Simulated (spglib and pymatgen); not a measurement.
```cif
data_C4B3Lu4
_chemical_formula_sum 'Lu4 B3 C4'
_space_group_name_H-M_alt 'P-1'
_space_group_IT_number 2
_space_group_name_Hall '-P 1'
_cell_length_a 3.39687
_cell_length_b 3.48161
_cell_length_c 11.76538
_cell_angle_alpha 92.498
_cell_angle_beta 96.372
_cell_angle_gamma 90.094
loop_
_atom_site_label
_atom_site_type_symbol
_atom_site_symmetry_multiplicity
_atom_site_Wyckoff_symbol
_atom_site_fract_x
_atom_site_fract_y
_atom_site_fract_z
_atom_site_occupancy
Lu1 Lu 2 i 0.80836 0.02208 0.65049 1
Lu2 Lu 2 i 0.60776 0.45082 0.14195 1
B1 B 2 i 0.26602 0.50609 0.54092 1
B2 B 1 a 0.00000 0.00000 0.00000 1
C1 C 2 i 0.10520 0.94178 0.12158 1
C2 C 2 i 0.68466 0.47514 0.33096 1
```

### Question
Which lines does a powder of this crystal give with Cu Kα radiation (λ = 1.54184 Å)?

### Answer
Simulated powder pattern, Cu Kα, λ = 1.54184 Å (kinematic, ideal powder, no thermal factors, no anomalous dispersion; the 30 strongest lines at most, above 1 %, up to 2θ = 90°):

```tsv
2θ (°)	d (Å)	I/Imax (%)	hkl
15.17	5.841	38	(002)
26.41	3.374	38	(0 -1 1)
27.07	3.294	57	(011)
28.32	3.151	28	(101)
29.04	3.075	62	(-1 0 2)
30.61	2.920	100	(004)
32.06	2.791	63	(102)
33.13	2.704	27	(-1 0 3)
33.79	2.653	85	(0 -1 3)
35.35	2.539	63	(013)
36.99	2.430	14	(1 -1 0)
37.14	2.421	20	(103)
37.18	2.418	38	(1 1 -1)
37.24	2.415	46	(110)
37.42	2.403	61	(-1 1 1)
38.19	2.356	30	(1 -1 1)
38.45	2.341	27	(-1 0 4)
38.75	2.324	13	(1 1 -2)
46.65	1.947	23	(006)
51.34	1.780	18	(1 1 -5)
51.71	1.768	21	(114)
52.63	1.739	27	(020)
53.01	1.727	28	(-1 1 5)
54.02	1.697	28	(-2 0 1)
55.92	1.644	17	(1 -1 5)
60.46	1.531	17	(0 -1 7)
61.73	1.503	14	(-1 2 2)
62.13	1.494	15	(1 -2 2)
62.81	1.479	14	(017)
65.47	1.426	13	(212)
```

Coordinates from mp-567908 of the Materials Project (computed, not measured). (spglib and pymatgen; tolerance 0.01 Å.)
